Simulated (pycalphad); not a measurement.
# Effect of Fe content in Ti-Fe

All values are pycalphad results on the COST 507 light-alloy database (1999) (1 atm), not direct measurements. These are 1990s assessments: newer ones move some temperatures and phases. Phase fractions are per mole of atoms.

```
alloy              liquidus (°C)  first solid  solidus (°C)           phases at 597 °C
-----------------  -------------  -----------  ------------  -------------------------
Ti-14.88Fe (wt.%)            ___          bcc           ___                        ___
Ti-29.13Fe (wt.%)           1124          bcc          1076        bcc 0.64, FETI 0.36
Ti-55.93Fe (wt.%)           1352    LAVES_C14          1320  FETI 0.86, LAVES_C14 0.14
Ti-80.67Fe (wt.%)           1380    LAVES_C14          1291   LAVES_C14 0.69, bcc 0.31
```

**Question.** Complete the blanks.

**Answer.** 
- Ti-14.88Fe (wt.%), liquidus (°C): 1410
- Ti-14.88Fe (wt.%), solidus (°C): 1229
- Ti-14.88Fe (wt.%), phases at 597 °C: bcc 0.99, FETI 0.01

Database names, with the compositions (at.%) that they take in these runs: FETI: Ti 50 Fe 50; LAVES_C14: Fe 63-73 Ti 27-37.
